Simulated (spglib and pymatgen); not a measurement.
**Eu$_{2}$ZnGe$_{3}$ in Fmmm**

Space group Fmmm (No. 69); a = 8.524 Å, b = 8.823 Å, c = 14.810 Å, α = 90.00°, β = 90.00°, γ = 90.00°

```tsv
atom	site	symmetry	x	y	z
Eu	8h	m2m	0.0000	0.2446	0.0000
Eu	8f	222	0.2500	0.2500	0.2500
Zn	8i	mm2	0.0000	0.0000	0.3335
Ge	8i	mm2	0.0000	0.0000	0.1689
Ge	16n	.m.	0.2540	0.0000	0.0843
```

### Question
Generate every atomic position in the conventional cell.

### Answer
48 atoms, in fractional coordinates:

| atom | x | y | z |
|---|---|---|---|
| Eu | 0.0000 | 0.2446 | 0.0000 |
| Eu | 0.0000 | 0.2554 | 0.5000 |
| Eu | 0.0000 | 0.7446 | 0.5000 |
| Eu | 0.0000 | 0.7554 | 0.0000 |
| Eu | 0.5000 | 0.2446 | 0.5000 |
| Eu | 0.5000 | 0.2554 | 0.0000 |
| Eu | 0.5000 | 0.7446 | 0.0000 |
| Eu | 0.5000 | 0.7554 | 0.5000 |
| Eu | 0.2500 | 0.2500 | 0.2500 |
| Eu | 0.2500 | 0.2500 | 0.7500 |
| Eu | 0.2500 | 0.7500 | 0.2500 |
| Eu | 0.2500 | 0.7500 | 0.7500 |
| Eu | 0.7500 | 0.2500 | 0.2500 |
| Eu | 0.7500 | 0.2500 | 0.7500 |
| Eu | 0.7500 | 0.7500 | 0.2500 |
| Eu | 0.7500 | 0.7500 | 0.7500 |
| Zn | 0.0000 | 0.0000 | 0.3335 |
| Zn | 0.0000 | 0.0000 | 0.6665 |
| Zn | 0.0000 | 0.5000 | 0.1665 |
| Zn | 0.0000 | 0.5000 | 0.8335 |
| Zn | 0.5000 | 0.0000 | 0.1665 |
| Zn | 0.5000 | 0.0000 | 0.8335 |
| Zn | 0.5000 | 0.5000 | 0.3335 |
| Zn | 0.5000 | 0.5000 | 0.6665 |
| Ge | 0.0000 | 0.0000 | 0.1689 |
| Ge | 0.0000 | 0.0000 | 0.8311 |
| Ge | 0.0000 | 0.5000 | 0.3311 |
| Ge | 0.0000 | 0.5000 | 0.6689 |
| Ge | 0.5000 | 0.0000 | 0.3311 |
| Ge | 0.5000 | 0.0000 | 0.6689 |
| Ge | 0.5000 | 0.5000 | 0.1689 |
| Ge | 0.5000 | 0.5000 | 0.8311 |
| Ge | 0.2460 | 0.0000 | 0.4157 |
| Ge | 0.2460 | 0.0000 | 0.5843 |
| Ge | 0.2460 | 0.5000 | 0.0843 |
| Ge | 0.2460 | 0.5000 | 0.9157 |
| Ge | 0.2540 | 0.0000 | 0.0843 |
| Ge | 0.2540 | 0.0000 | 0.9157 |
| Ge | 0.2540 | 0.5000 | 0.4157 |
| Ge | 0.2540 | 0.5000 | 0.5843 |
| Ge | 0.7460 | 0.0000 | 0.0843 |
| Ge | 0.7460 | 0.0000 | 0.9157 |
| Ge | 0.7460 | 0.5000 | 0.4157 |
| Ge | 0.7460 | 0.5000 | 0.5843 |
| Ge | 0.7540 | 0.0000 | 0.4157 |
| Ge | 0.7540 | 0.0000 | 0.5843 |
| Ge | 0.7540 | 0.5000 | 0.0843 |
| Ge | 0.7540 | 0.5000 | 0.9157 |

The structure is the DFT-relaxed one (GGA, GGA+U or r2SCAN) of Materials Project entry mp-1102838. Analysis: spglib and pymatgen, 0.01 Å.
